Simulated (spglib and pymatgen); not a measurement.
**NaTcO3 structure problem**

```
NaTcO3
1.0
    3.81537     0.00000     0.00000
    0.00000     3.81537     0.00000
    0.00000     0.00000     3.81537
Na Tc O
1 1 3
Cartesian
  0.00000   0.00000   0.00000
  1.90769   1.90769   1.90769
  1.90769   1.90769   0.00000
  0.00000   1.90769   1.90769
  1.90769   0.00000   1.90769
```

Problem. Compute the reciprocal basis b1, b2, b3 (a_i·b_j = 2π δ_ij).

Solution. rows in 1/Å:
```
1.6468  0.0000  0.0000
0.0000  1.6468  0.0000
0.0000  0.0000  1.6468
```

Zone volume 4.466 Å⁻³.

Problem. Reduce the Γ-centred 6×6×6 Monkhorst–Pack mesh by symmetry and time reversal: how many points are left?

Solution. 20 of 216.

Coordinates from mp-977176 of the Materials Project (computed, not measured). Worked out with spglib and pymatgen to 0.01 Å.
